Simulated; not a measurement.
## Li2HgTe2 (built on the sites of a database entry of K2HgO2): a soft mode frozen in

Aim: this structure of Li2HgTe2 (built on the sites of a database entry of K2HgO2) is to be tested for unstable modes, and one is followed downhill.

Calculated with an electronic-structure code; DFT LDA, scalar-relativistic, plane waves, PAW.

The structure was built from a prototype and need not be the compound's stable phase.

## Step 1: Starting point

The structure is tetragonal, space group I4/mmm (No. 139). The conventional cell has a = 4.109 Å, b = 4.109 Å, c = 16.503 Å, α = 90.00°, β = 90.00°, γ = 90.00°. Nearest to Li lie 5 Te at 2.91 to 2.94 Å. Hg has 2 Te at 2.59 Å nearest. Te has 1 Hg at 2.59 Å and 5 Li at 2.91 to 2.94 Å nearest. Farther neighbours and most contacts between anions are not listed.

## Step 2: Zone-centre response

The cell comes from relaxations at this level that are not shown. The zone centre is the only wavevector solved here; it holds the modes that light can see, as far as symmetry allows. No field response is asked.

input.yaml

```yaml
crystal:
  lattice:
    - [-2.0546133287, 2.0546133287, 8.2513960859]
    - [2.0546133287, -2.0546133287, 8.2513960859]
    - [2.0546133287, 2.0546133287, -8.2513960859]
  atoms:
    - { symbol: Li, position: [0.3350533855, 0.3350533855, 0.0] }
    - { symbol: Li, position: [0.6649466145, 0.6649466145, 0.0] }
    - { symbol: Hg, position: [0.0, 0.0, 0.0] }
    - { symbol: Te, position: [0.1569708864, 0.1569708864, 0.0] }
    - { symbol: Te, position: [0.8430291136, 0.8430291136, 0.0] }
kpoints:
  mp_grid: { grid: [12, 12, 12] }
hamiltonian:
  xc: lda
scf:
  occupations: { method: gaussian, width: 0.01 }
output:
  eigenvalues: true
phonons:
  method: dfpt
```

Launch:

```bash
> dft run input.yaml --threads 8 --pin off --max-ram 14336MiB --backend cpu --events-out ev --progress --plain --runs-dir out
```

Numbers of over 12 decimals in the logs are rounded to 6 here.

The log of the run:

```text
zone centre: on kpoints.mp_grid the ground state, and the responses unless they are solved on pairs of k-points, stand on 280 of the mesh's 1728 k-points, reduced under 4 symmetry operations, with k and −k counted as one. Each operation leaves every solved displacement unchanged or reverses it
Engine: dft, aarch64-unknown-linux-gnu
Pseudopotentials: kind: paw
Pseudopotential: Li, paw, valence charge 3, recommended cutoff 420 eV (normal), Li.paw
Pseudopotential: Hg, paw, valence charge 20, recommended cutoff 420 eV (normal), Hg.paw
Pseudopotential: Te, paw, valence charge 16, recommended cutoff 420 eV (normal), Te.paw
Functional definition: SPW92
  exchange = slater_x
  correlation = pw_c
Crystal: 5 atoms, lattice volume = 139.331 Å³
Basis set: ecut = 420 eV, 2727 PW (Γ), exchange–correlation on 120×120×120 points (8 copies of the dense FFT grid, shifted against one another)
Bands: 35, of which v1, the nominal top of the filled ones, is band 29 counted from 1 (28 counted from 0)
Symmetry: 16 space group operations
k-points: 280 of 1728 (irreducible under 4 space group operations, time reversal used)
Non-local potential: Li, projectors of the file, l = 0: 3, l = 1: 2, l = 2: 1
Non-local potential: Hg, projectors of the file, l = 0: 3, l = 1: 2, l = 2: 2, l = 3: 1
Non-local potential: Te, projectors of the file, l = 0: 2, l = 1: 2, l = 2: 2, l = 3: 2
PAW form: soft (Blöchl's): semilocal exchange-correlation on the pseudo side does not see the compensation charge
PAW frozen core: Hg, regenerated for the run's functional, and the local potential with it (the file was generated under x = pbe(κ = 0.804, μ = 0.219515), c = pbe(β = 0.066725))
PAW frozen core: Te, regenerated for the run's functional, and the local potential with it (the file was generated under x = pbe(κ = 0.804, μ = 0.219515), c = pbe(β = 0.066725))
PAW one-centre angular grid: Li, 110 points (default); XC on 64 Gauss nodes
PAW one-centre angular grid: Hg, 590 points (default); XC on 64 Gauss nodes
PAW one-centre angular grid: Te, 590 points (default); XC on 64 Gauss nodes
Initial density: superposition of atomic densities (neutral atoms: chi_scale 0, normalization atom), corrected by the library's trained network
Initial wavefunctions: pseudopotential atomic-orbital guess
Functional: x = slater, c = lda
SCF iter   1: F=—  HF=-27582.597820 eV  |F-HF|=—  |Δ(HF+E_count)|=         —  Δρ=4.48e-3  dr2=2.16e-2  ethr=1.77e-3  ⟨swp⟩=7.4  Hψ=43403  notcnv=0
preconditioner: auto → Resta (q_TF=auto, 2.358 Å⁻¹)  ε∞=4.0  [insulator: Δε(μ)=0.143 eV  Ē_g=9.238 eV  σ=0.010 eV  W_gap=1.00  n_scr=34 (ndim 8)  ℏωp=16.0 eV  f_vac=0.084  D(μ)=0.00/eV (n_scr^D=0)  ε∞_Penn≈4.0]
SCF iter   2: F=—  HF=-27582.586314 eV  |F-HF|=—  |Δ(HF+E_count)|=   1.15e-2  Δρ=2.14e-3  dr2=3.01e-3  ethr=3.73e-5  ⟨swp⟩=2.7  Hψ=20926  notcnv=0  defer=388
SCF iter   3: F=—  HF=-27582.584638 eV  |F-HF|=—  |Δ(HF+E_count)|=   1.68e-3  Δρ=5.51e-4  dr2=4.72e-4  ethr=5.19e-6  ⟨swp⟩=2.1  Hψ=17725  notcnv=0  defer=389
SCF iter   4: F=—  HF=-27582.584613 eV  |F-HF|=—  |Δ(HF+E_count)|=   2.51e-5  Δρ=1.94e-4  dr2=6.82e-5  ethr=8.13e-7  ⟨swp⟩=2.7  Hψ=15134  notcnv=0  defer=389
SCF iter   5: F=—  HF=-27582.584613 eV  |F-HF|=—  |Δ(HF+E_count)|=   1.13e-8  Δρ=3.30e-5  dr2=2.34e-6  ethr=1.18e-7  ⟨swp⟩=2.0  Hψ=11762  notcnv=0  defer=389
SCF iter   6: F=—  HF=-27582.584649 eV  |F-HF|=—  |Δ(HF+E_count)|=   3.63e-5  Δρ=1.10e-5  dr2=2.77e-7  ethr=4.04e-9  ⟨swp⟩=2.0  Hψ=15578  notcnv=0  defer=389
SCF iter   7: F=—  HF=-27582.584649 eV  |F-HF|=—  |Δ(HF+E_count)|=   3.39e-8  Δρ=2.87e-6  dr2=1.88e-8  ethr=4.78e-10  ⟨swp⟩=2.6  Hψ=15194  notcnv=0  defer=389
SCF iter   8: F=—  HF=-27582.584649 eV  |F-HF|=—  |Δ(HF+E_count)|=   4.54e-9  Δρ=1.02e-6  dr2=2.13e-9  ethr=3.24e-11  ⟨swp⟩=2.1  Hψ=17211  notcnv=0  defer=389
SCF iter   9: F=—  HF=-27582.584649 eV  |F-HF|=—  |Δ(HF+E_count)|=  8.00e-10  Δρ=4.05e-7  dr2=2.52e-10  ethr=3.67e-12  ⟨swp⟩=2.0  Hψ=17216  notcnv=0  defer=389
SCF iter  10: F=—  HF=-27582.584649 eV  |F-HF|=—  |Δ(HF+E_count)|=  7.64e-11  Δρ=9.54e-8  dr2=1.72e-11  ethr=1.00e-12  ⟨swp⟩=2.0  Hψ=11122  notcnv=0  defer=389
SCF iter  11: F=-27582.584649 eV  HF=-27582.584649 eV  |F-HF|=1.09e-11  |Δ(HF+E_count)|=  3.64e-12  Δρ=3.48e-8  dr2=2.18e-12  ethr=1.00e-12  ⟨swp⟩=11.1  Hψ=48395  notcnv=0
SCF 1 converged in 11 iterations: F = -27582.584649 eV  dr2 = 2.18e-12
  greatest PAW one-centre occupation: 1.000 electrons in one spin orbital (limit 2), on the Hg atom at site 2 (counted from 0), in its partial waves of l = 0
DFPT response loops at Γ: preconditioner auto → Resta (q_TF=auto, 2.358 Å⁻¹)  ε∞=24.3 (no band partly filled); β = 1.00, the filter's whole step (`scf.mixing.beta` (0.50) is not read by the response loops at its default; to damp them type it under 1.00, their step now; it binds the ground state too); Broyden in place of MSR1
SCF converged after 11 iterations
Free energy (F): -27582.584649 eV
Harris-Foulkes:  -27582.584649 eV  (|F-HF|=1.09e-11)
Internal energy: -27582.584649 eV  (E = F + TS)
E sigma→0 (E₀):  -27582.584649 eV
Fermi energy:    6.563442 eV
--- Per-component energies (eV) ---
  E_band       = -1299.193461
  E_kinetic    = 1012.874448
  E_local      = -6980.904468  (includes V_loc(G=0)·N_el)
  E_nonlocal   = -594.826979
  E_hartree    = 3500.581672
  E_xc         = -488.072890
  E_vxc        = -499.672315  (∫ρ·V_xc dr)
  E_paw        = -18713.376079  (= ΣΔE_a)
  E_vpaw       = -1237.827991  (= ΣTr[D̂ρ^β])
  E_aug_tail   = 0.000429  (compensation charges beyond the density's cutoff)
  E_ewald      = -5320.794199
  E_core_change = 1.933415  (= ΣΔE_core)
  E_smearing   = -0.000000  (= −TS)
  E_closure    = 0.000000  (closes the sum)
  Σ components = -27582.584649   (vs F -27582.584649, Δ=0.00e0)
--- Band table (eV; the first three rows and the last of 280) ---
  k-point 0: bands = [... 25 lower, 5.3995, 5.3995, 5.7575, 5.7575, 6.6134, 9.9973, 10.0509, 10.9501, ... 2 higher]
  k-point 1: bands = [... 25 lower, 5.1550, 5.3919, 5.4313, 5.5447, 6.7979, 10.1233, 10.2647, 11.3287, ... 2 higher]
  k-point 2: bands = [... 25 lower, 4.6104, 4.7996, 5.0471, 5.3163, 7.1186, 9.5867, 10.5295, 10.8275, ... 2 higher]
  k-point 279: bands = [... 25 lower, 5.0797, 5.0797, 6.2048, 6.2048, 8.3357, 9.9150, 10.0631, 10.9028, ... 2 higher]
--- Phonons (Γ-DFPT): 6 representative perturbations + reference, on 280 of 1728 k-points (Σ response iterations 22) ---
  k mesh reduced under 4 symmetry operations, with k and −k counted as one. Each operation leaves every solved displacement unchanged or reverses it
  ASR residual: 2.848e-5 → 0.000e0 eV/Å²; symmetrization residual: 2.273e-6 eV/Å²
  ASR residual per site (eV/Å²): 3.78e-6 3.78e-6 5.22e-6 2.85e-5 2.85e-5
  Γ frequencies (cm⁻¹): -41.78 -41.78 0.00 0.00 0.00 35.81 35.81 149.89 192.13 197.41 197.41 203.49 206.25 206.25 209.10
  non-analytic LO–TO correction: not included (Born effective charges unavailable; polar crystals: no LO–TO splitting at Γ)
```

Wall time 3.5 min (8 threads of Arm Neoverse V2, shared host); peak memory 4.3 GiB; 26 min of CPU time.

In the SCF lines HF is the Harris–Foulkes energy and dr2 the Hartree energy of the density residual, in eV; the loop may stop once dr2 is under the threshold and the program's other checks hold. Hψ counts applications of the Hamiltonian.

This step gave:

```
gap on the k-mesh                                       : 0.1019 eV
volume per atom                                         : 27.87 Å³
sum-rule residual before enforcement                    : 2.85e-5 eV/Å²
point group                                             : 4/mmm
highest optical mode at the zone centre (no LO-TO term) : 209.1 cm⁻¹
lowest optical zone-centre mode                         : -41.78 cm⁻¹
```

Without the LO-TO term. Patterns of degenerate modes are one choice out of their space. The modes at Γ (shares of kinetic energy by element, %) (negative means imaginary):

```csv
mode,frequency (cm⁻¹),symmetry,Li %,Hg %,Te %
1,-41.8,Eg,6,0,94
2,-41.8,Eg,6,0,94
3,0.0,acoustic,3,43,54
4,0.0,acoustic,3,43,54
5,0.0,acoustic,3,43,54
6,35.8,Eu,1,57,42
7,35.8,Eu,1,57,42
8,149.9,A1g,5,0,95
9,192.1,A1g,95,0,5
10,197.4,Eu,96,0,4
11,197.4,Eu,96,0,4
12,203.5,A2u,88,1,10
13,206.2,Eg,94,0,6
14,206.2,Eg,94,0,6
15,209.1,A2u,9,56,35
```

Displacements in mode 2 (-41.8 cm⁻¹), the largest set to 1:
```
Li1  1.00 -0.02  0.00
Li2 -1.00  0.02  0.00
Hg3  0.00  0.00  0.00
Te4 -0.90  0.02  0.00
Te5  0.90 -0.02  0.00
```

Displacements in mode 9 (192.1 cm⁻¹), the largest set to 1:
```
Li1  0.00  0.00  1.00
Li2  0.00  0.00 -1.00
Hg3  0.00  0.00  0.00
Te4  0.00  0.00 -0.05
Te5  0.00  0.00  0.05
```

Before it was imposed, the acoustic sum rule was missed by 2.8e-5 eV/Å². Small misses are needed for a sound result but don't prove that mesh and cutoff are converged. The lowest optical mode is imaginary, 41.8i cm⁻¹, so the energy falls along it.

## Step 3: The mode frozen in, largest atomic shift 0 Å

The mode followed lies at Γ with frequency 41.8i cm⁻¹ and is 2-fold degenerate, the softest among the wavevectors solved. At small amplitude the distorted cell has space group no. 2 by a symmetry search on the positions. The undistorted cell that holds it gives the zero of energy on the same k mesh.

Edit input.yaml of step 2 so:

```diff
@@ -18,4 +18,4 @@
 output:
+  forces: true
+  stress: true
   eigenvalues: true
-phonons:
-  method: dfpt
```

The log of the run:

```text
[...]
k-point 0: bands = [... 25 lower, 5.3995, 5.3995, 5.7575, 5.7575, 6.6134, 9.9973, 10.0510, 10.9501, ... 1 higher]
  k-point 1: bands = [... 25 lower, 5.1550, 5.3919, 5.4313, 5.5447, 6.7979, 10.1233, 10.2647, 11.3288, ... 1 higher]
  k-point 2: bands = [... 25 lower, 4.6104, 4.7996, 5.0471, 5.3163, 7.1186, 9.5867, 10.5295, 10.8275, ... 1 higher]
  k-point 162: bands = [... 25 lower, 5.0797, 5.0797, 6.2048, 6.2048, 8.3357, 9.9150, 10.0631, 10.9028, ... 1 higher]
[key lines of the parts left out:]
SCF converged after 7 iterations
Free energy (F): -27582.584649 eV
Fermi energy:    6.563437 eV
P = ⅓ Tr σ = -0.0013 GPa (-0.013 kbar)
```

Elapsed: 4.7 s, on 8 threads; peak memory 0.9 GiB.

Numbers from this step:

```
pressure                         : -0.001338 GPa
energy from the undistorted cell : 0 meV/atom
```

The run ends at a pressure of 0.00 GPa, with forces up to 5.6e-4 eV/Å.

## Step 4: The mode frozen in, largest atomic shift 0.6 Å

The atoms are moved along the unstable eigenvector, the largest shift by 0.6 Å, with the cell fixed.

input.yaml, the sections that differ from step 3:

```yaml
crystal:
  lattice:
    - [-2.0546133287, 2.0546133287, 8.2513960859]
    - [2.0546133287, -2.0546133287, 8.2513960859]
    - [2.0546133287, 2.0546133287, -8.2513960859]
  atoms:
    - { symbol: Li, position: [0.209356438, 0.4093503382, -0.0513999948] }
    - { symbol: Li, position: [0.790643562, 0.5906496618, 0.0513999948] }
    - { symbol: Hg, position: [0.0, 0.0, 0.0] }
    - { symbol: Te, position: [0.2699661929, 0.0901816197, 0.0462060399] }
    - { symbol: Te, position: [0.7300338071, 0.9098183803, -0.0462060399] }
# kpoints, hamiltonian, scf, output: as in step 3
```

The log of the run:

```text
[...]
Crystal: 5 atoms, lattice volume = 139.331 Å³
Basis set: ecut = 420 eV, 2727 PW (Γ), FFT grids on a1+a3, a2+a3, a3
Bands: 35, of which v1, the nominal top of the filled ones, is band 29 counted from 1 (28 counted from 0)
Symmetry: 2 space group operations
[...]
k-points: 868 of 1728
[...]
k-point 0: bands = [... 25 lower, 5.4287, 5.4873, 5.6557, 5.6858, 6.4919, 9.5595, 10.0444, 10.5243, ... 1 higher]
  k-point 1: bands = [... 25 lower, 5.0994, 5.3411, 5.4692, 5.5841, 6.6445, 9.7014, 10.0939, 10.8603, ... 1 higher]
  k-point 2: bands = [... 25 lower, 4.5166, 4.9334, 5.0136, 5.3783, 6.9308, 9.6280, 9.9209, 11.2804, ... 1 higher]
  k-point 867: bands = [... 25 lower, 5.1592, 5.4030, 5.6401, 5.9846, 9.0110, 9.5221, 10.1960, 10.7528, ... 1 higher]
[key lines of the parts left out:]
SCF converged after 7 iterations
Free energy (F): -27582.677283 eV
Fermi energy:    6.513077 eV
P = ⅓ Tr σ = -0.8940 GPa (-8.940 kbar)
```

The job ended after 24 s (8 threads; peak memory 2.6 GiB).

Numbers from this step:

```
pressure                         : -0.8940 GPa
gap on the k-mesh                : 0 eV
energy from the undistorted cell : -18.53 meV/atom
```

The energy, extrapolated to zero smearing, is -18.53 meV/atom against the undistorted cell.

The run ends at a pressure of -0.89 GPa, with forces up to 0.14 eV/Å.

## Step 5: Energy along the mode, all amplitudes (two of the runs are shown above)

An imaginary frequency means negative curvature, so the energy should fall and then rise again as anharmonic terms take over.

Numbers from this step:

- depth at the lowest point sampled: 18.53 meV/atom
- largest atomic shift at that point: 0.6 Å

Energy from the parent against largest atomic shift:

```csv
largest atomic shift (Å),energy from the parent (meV/atom)
0.000,0
0.040,-0.225
0.080,-0.89
0.140,-2.64
0.220,-6.07
0.320,-11.2
0.450,-17.0
0.600,-18.5
```

Displacement at unit largest shift by atom:

```csv
atom,x (Å),y (Å),z (Å),size
Li1,0.51,-0.86,0.00,1.00
Li2,-0.51,0.86,0.00,1.00
Hg3,0.00,0.00,0.00,0.00
Te4,-0.46,0.77,0.00,0.90
Te5,0.46,-0.77,0.00,0.90
```

The lowest of the steps tried is the last one, at 0.6 Å, 18.5 meV/atom below the parent; the bottom of the well need not coincide with a step.

(Part 1 of 3 ends here.)

[Logs are printed without paths, hosts, clocks, repeated set-up lines and the standing remarks that a program may print on its own settings, such as how far it seeks lower states.]

[Hosts, paths, dates, database ids (printed as entryN), source tags and the programs' standing remarks are cut or masked in the printed files.]
